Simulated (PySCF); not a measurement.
Gas-phase reaction: VOF₃ + 3 Cl₂ = VOCl₃ + 3 ClF

Method: PySCF energies plus ideal-gas RRHO corrections (1 bar). † marks an energy on the PBE0/def2-TZVP geometry and frequencies; other levels use their own. CCSD(T) freezes the core. 6-31G* has spherical d functions here. All species are closed-shell singlets. B3LYP is the form with VWN-RPA correlation. CCSD(T) isn't extrapolated to the basis-set limit; its ΔH°(298 K) is 376.6 kJ in def2-SVP and 377.5 kJ in def2-TZVPP. The harmonic model lacks anharmonicity and excited electronic states, which grow with temperature; levels with a mode under 35 cm⁻¹ are left out. Warning, large T1 diagnostic: VOCl₃, VOF₃ (CCSD(T)/def2-TZVPP†).

```json
[
 {"level": "B3LYP/6-31G*", "ΔE electronic, kJ": "419", "ΔH°(298 K), kJ": "417", "ΔS°(298 K), J/K": "21", "ΔG°(600 K), kJ": "404"},
 {"level": "B3LYP/def2-TZVP†", "ΔE electronic, kJ": "393", "ΔH°(298 K), kJ": "392", "ΔS°(298 K), J/K": "20", "ΔG°(600 K), kJ": "379"},
 {"level": "BLYP/def2-TZVP†", "ΔE electronic, kJ": "388", "ΔH°(298 K), kJ": "387", "ΔS°(298 K), J/K": "20", "ΔG°(600 K), kJ": "374"},
 {"level": "CCSD(T)/def2-TZVPP†", "ΔE electronic, kJ": "379", "ΔH°(298 K), kJ": "377", "ΔS°(298 K), J/K": "20", "ΔG°(600 K), kJ": "365"},
 {"level": "HF/6-31G*", "ΔE electronic, kJ": "453", "ΔH°(298 K), kJ": "451", "ΔS°(298 K), J/K": "22", "ΔG°(600 K), kJ": "437"},
 {"level": "HF/def2-TZVP†", "ΔE electronic, kJ": "426", "ΔH°(298 K), kJ": "425", "ΔS°(298 K), J/K": "20", "ΔG°(600 K), kJ": "412"},
 {"level": "M06-2X/def2-TZVP†", "ΔE electronic, kJ": "387", "ΔH°(298 K), kJ": "386", "ΔS°(298 K), J/K": "20", "ΔG°(600 K), kJ": "373"},
 {"level": "PBE/def2-SVP", "ΔE electronic, kJ": "393", "ΔH°(298 K), kJ": "391", "ΔS°(298 K), J/K": "20", "ΔG°(600 K), kJ": "379"},
 {"level": "PBE0/def2-QZVP†", "ΔE electronic, kJ": "399", "ΔH°(298 K), kJ": "397", "ΔS°(298 K), J/K": "20", "ΔG°(600 K), kJ": "385"},
 {"level": "ωB97M-V/def2-TZVP†", "ΔE electronic, kJ": "393", "ΔH°(298 K), kJ": "391", "ΔS°(298 K), J/K": "20", "ΔG°(600 K), kJ": "379"},
 {"level": "ωB97X-V/def2-TZVP†", "ΔE electronic, kJ": "400", "ΔH°(298 K), kJ": "398", "ΔS°(298 K), J/K": "20", "ΔG°(600 K), kJ": "386"}
]
```
ΔH° is lowest at CCSD(T)/def2-TZVPP† and highest at HF/6-31G*. No reference value is set beside these.
